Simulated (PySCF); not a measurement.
Gas-phase reaction: 2 H₂BNH₂ + 2 BH₂ + 6 Cl ⇌ 2 BCl₃.NH₃ + B₂H₆

Method: PySCF energies plus ideal-gas RRHO corrections (1 bar). S°(298 K) at PBE0/def2-TZVP differs from the NASA 1993 table for BH₂ (+14 J/mol/K); whether the harmonic model or the table's entry is off was not settled. † marks an energy on the PBE0/def2-TZVP geometry and frequencies; other levels use their own. MP2 and CCSD(T) freeze the core. 6-31G* has spherical d functions here. Open shells (unrestricted): BH₂ (multiplicity 2), Cl (multiplicity 2, electronic degeneracy 6); the rest are closed-shell singlets. Spin-orbit splitting is ignored; it lowers the true energy and changes the entropy of Cl. Adducts (BCl₃.NH₃) have no counterpoise correction, and HF, PBE, BLYP, B3LYP and PBE0 lack dispersion. H₂BNH₂, BCl₃.NH₃: computed as isolated molecules; such fragments, hydroxides, amides, oligomers or adducts are transient or little studied in the gas. MP2 isn't extrapolated to the basis-set limit; its ΔH°(298 K) is -2235.3 kJ in def2-SVP and -2339.9 kJ in def2-TZVPP. CCSD(T) isn't extrapolated to the basis-set limit; its ΔH°(298 K) is -2134.3 kJ in def2-SVP and -2202.2 kJ in def2-TZVPP. The harmonic model lacks anharmonicity and excited electronic states, which grow with temperature; levels with a mode under 35 cm⁻¹ are left out. Internal rotation in BCl₃.NH₃ is treated as a harmonic vibration of one conformer, which makes the entropy rough.

ΔH° and ΔS° at 298 K: BLYP/def2-TZVP† -2059 kJ, -960 J/K; CCSD(T)/def2-SVP† -2134 kJ, -960 J/K; HF/6-31G* -1509 kJ, -971 J/K; HF/def2-TZVP† -1522 kJ, -960 J/K; MP2/def2-TZVPP† -2340 kJ, -960 J/K.

Question: With the heat capacities included, give log10 K (1 bar) at 500, 800, 1000, 1200, 1800 K from BLYP/def2-TZVP†, CCSD(T)/def2-SVP†, HF/6-31G*, HF/def2-TZVP†, MP2/def2-TZVPP†.

Answer: 
| T (K) | BLYP/def2-TZVP† | CCSD(T)/def2-SVP† | HF/6-31G* | HF/def2-TZVP† | MP2/def2-TZVPP† |
|---|---|---|---|---|---|
| 500 | 164.8 | 172.7 | 106.7 | 108.7 | 194.1 |
| 800 | 84.0 | 88.9 | 47.3 | 48.9 | 102.3 |
| 1000 | 57.1 | 61.0 | 27.6 | 29.0 | 71.8 |
| 1200 | 39.2 | 42.5 | 14.4 | 15.8 | 51.4 |
| 1800 | 9.5 | 11.7 | -7.3 | -6.1 | 17.7 |
